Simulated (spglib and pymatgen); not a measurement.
Simulated powder pattern, Cu Kα1, λ = 1.54056 Å (kinematic, ideal powder, no thermal factors, no anomalous dispersion; the 14 strongest lines at most, above 1 %, up to 2θ = 90°):

| 2θ (°) | I/Imax (%) |
|---|---|
| 16.95 | 82 |
| 20.08 | 100 |
| 21.20 | 36 |
| 24.82 | 61 |
| 25.99 | 52 |
| 26.88 | 70 |
| 27.51 | 44 |
| 28.60 | 47 |
| 28.91 | 84 |
| 31.28 | 80 |
| 31.75 | 79 |
| 35.57 | 44 |
| 40.10 | 52 |
| 40.29 | 43 |

Pick the candidate that matches the pattern.
A) BaP10, Cmc2₁ (No. 36), a = 6.4798 Å, b = 12.9083 Å, c = 12.1247 Å, α = β = γ = 90.00°
B) BaSi2, Pnma (No. 62), a = 9.0269 Å, b = 6.7873 Å, c = 11.6451 Å, α = β = γ = 90.00°
C) BaP2, P2₁/c (No. 14), a = 6.4433 Å, b = 12.3067 Å, c = 7.7644 Å, α = γ = 90.00°, β = 126.64°
D) Ba5P9, Fdd2 (No. 43), a = 15.7844 Å, b = 19.1793 Å, c = 10.3848 Å, α = β = γ = 90.00°

A, BaP10, Cmc2₁ (No. 36), a = 6.4798 Å, b = 12.9083 Å, c = 12.1247 Å, α = β = γ = 90.00°

Other candidates: BaSi2, DFT-relaxed, Materials Project mp-1477; Ba5P9, DFT-relaxed, Materials Project mp-567378; BaP2, DFT-relaxed, Materials Project mp-1105095.

The structure is the DFT-relaxed one (GGA, GGA+U or r2SCAN) of Materials Project entry mp-28035. Worked out with spglib and pymatgen to 0.01 Å.
